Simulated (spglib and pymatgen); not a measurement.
**Zr2Se3 structure problem**

The cell below is in an arbitrary setting: basis, origin, orientation and order of atoms are not standard.

```xyz
10
Lattice="1.0782 -5.6588 6.2950 -2.1874 0.0000 6.2950 0.0000 -11.3176 0.0000" Properties=species:S:1:pos:R:3 pbc="T T T"
Se    -1.2752   -12.0405     5.3635
Se    -0.2253    -6.3817     2.3907
Se    -0.1735   -10.1163     2.3139
Se    -1.3271    -4.4575     5.4403
Se    -1.2752    -8.1922     5.3635
Se    -0.2253    -2.5334     2.3907
Zr    -0.2111   -10.1163     7.0246
Zr    -0.2111    -6.4226     7.0246
Zr    -0.2111   -13.8101     7.0246
Zr    -1.3048    -4.4575    10.1722
```

Question: Find the space group, the conventional cell and the occupied Wyckoff positions.

Answer: Monoclinic, point group 2/m, Pearson symbol mS20; the primitive cell holds 10 atoms. Sites, in one of the equivalent choices of origin:

Space group C2/m (No. 12); a = 6.5312 Å, b = 11.3176 Å, c = 6.6643 Å, α = γ = 90.00°, β = 109.16°

```
atom  site  symmetry       x       y       z
----  ----  --------  ------  ------  ------
Zr      4h         2  0.5000  0.3264  0.5000
Zr      2d       2/m  0.0000  0.5000  0.5000
Zr      2a       2/m  0.0000  0.0000  0.0000
Se      4i         m  0.2449  0.5000  0.2483
Se      8j         1  0.2487  0.1700  0.2361
```

Coordinates from mp-1215598 of the Materials Project (computed, not measured). By spglib and pymatgen, symprec 0.01 Å.
